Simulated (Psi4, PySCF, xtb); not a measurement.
Approach curve of the dimer BCl3 ··· Na+ (SMILES ClB(Cl)Cl and [Na+]) (charge +1). Monomers: optimised at B3LYP-D3(BJ) (def2-TZVP), held rigid. Orientation: lowest of the rigid-body minima from ten starts at GFN2-xTB (searched outside a hard wall at short contacts). R is the distance of the centres of mass, along which the second monomer moves. The shortest distances reach bonding range, where SAPT0 and rigid monomers are unreliable.

Geometry at R = 3.04 Å (first 4 atoms: monomer A):
```
5

Cl    -0.8905    -1.5009    -0.0007
B      0.0001     0.0000     0.0001
Cl    -0.8548     1.5215    -0.0004
Cl     1.7452    -0.0206     0.0011
Na    -3.0389     0.0360    -0.0020
```

Computed with: RHF/STO-3G = restricted Hartree-Fock/STO-3G, no counterpoise correction (PySCF 2.14.0); GFN1-xTB (xtb); HF/aug-cc-pVDZ, counterpoise-corrected (Psi4); RHF/6-31G* = restricted Hartree-Fock/6-31G*, spherical d, no counterpoise correction in PySCF; PBE-D3(BJ)/def2-TZVP, counterpoise-corrected (Psi4).

Interaction energies in kJ/mol (negative: bound); R is the distance of the centres of mass, d the Cl3···Na5 distance.

```
R / Å  d / Å  RHF/STO-3G  GFN1-xTB  HF/aug-cc-pVDZ  RHF/6-31G*  PBE-D3(BJ)/def2-TZVP
-----  -----  ----------  --------  --------------  ----------  --------------------
2.82    2.46      -44.99    -91.38           -9.51       -0.24                -39.12
3.04    2.64      -53.82    -95.92          -35.67      -27.87                -58.81
3.27    2.83      -47.36    -93.50          -44.84      -38.35                -63.51
3.41    2.95      -40.59    -89.75          -45.47      -39.65                -62.09
3.77    3.27      -23.80    -75.61          -39.69      -35.20                -52.58
4.00    3.47      -16.33    -67.08          -34.16      -30.36                -47.60
4.52    3.95       -8.00    -48.31          -22.88      -20.27                -32.90
5.20    4.58       -4.80    -27.69          -13.34      -11.77                -18.37
6.27    5.60       -2.91     -8.67           -6.32       -5.65                 -7.65
7.56    6.85       -1.75     -1.57           -3.05       -2.73                 -3.26
```

Lowest grid point: RHF/STO-3G -53.82 kJ/mol at R = 3.04 Å; GFN1-xTB -95.92 kJ/mol at R = 3.04 Å; HF/aug-cc-pVDZ -45.47 kJ/mol at R = 3.41 Å; RHF/6-31G* -39.65 kJ/mol at R = 3.41 Å; PBE-D3(BJ)/def2-TZVP -63.51 kJ/mol at R = 3.27 Å.
